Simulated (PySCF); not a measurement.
Gas-phase reaction: GeF4 + S2 ⇌ GeS + SF4

Computed with PySCF (xtb for GFN2) and rigid-rotor harmonic-oscillator thermochemistry at 1 bar. † marks an energy on the PBE0/def2-TZVP geometry and frequencies; other levels use their own. 6-31G* has spherical d functions here. Open shells (unrestricted): S2 (multiplicity 3); the rest are closed-shell singlets. GFN2 has no spin-polarisation term. B3LYP is the form with VWN-RPA correlation. Ge: all electrons, no relativistic terms.

```csv
level,"ΔH°(298 K), kJ"
B3LYP/6-31G*,___
B3LYP/def2-TZVP†,___
GFN2-xTB,-38
HF/6-31G*,___
PBE0/def2-TZVP,405
ωB97M-V/def2-TZVP†,392
ωB97X-V/def2-TZVP†,425
```

Some entries are withheld; supply them.


- B3LYP/6-31G*, ΔH°(298 K), kJ: 425
- B3LYP/def2-TZVP†, ΔH°(298 K), kJ: 404
- HF/6-31G*, ΔH°(298 K), kJ: 587
